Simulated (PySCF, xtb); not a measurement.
trifluoroiodomethane (CF₃I), SMILES FC(F)(F)I.

GFN2-xTB run with xtb at its own geometry gives an orbital gap of 4.47 eV and a dipole moment of 0.84 D.

Geometry optimised at r2SCAN-D4/def2-SVP. The def2 effective core potentials stand for the cores of I; spin–orbit coupling is left out.

**Question.** What does PBE/def2-TZVP (PySCF) give? (The exact figures need the calculation; the answer reports its results.)

**Answer.** gap 4.15 eV (levels -6.97 and -2.83 eV), dipole 0.43 D.
